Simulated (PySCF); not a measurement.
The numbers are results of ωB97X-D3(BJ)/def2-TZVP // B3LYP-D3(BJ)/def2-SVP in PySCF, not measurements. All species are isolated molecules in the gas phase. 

Reference species (SMILES): `[GeH]([Br])[Br]` (neutral, multiplicity 2).

```
Property                          Value
-----------------------------  --------
highest occupied spin orbital  -9.26 eV
dipole moment                    1.74 D
```

Changed species: `[GeH3]` (radical fragment; the reference has radical fragment).

### Question
Predict the effect on the highest occupied spin orbital and dipole moment.

### Answer
the highest occupied spin orbital rises by 0.74 eV, to -8.52 eV; the dipole moment drops by 1.67 D, to 0.07 D.
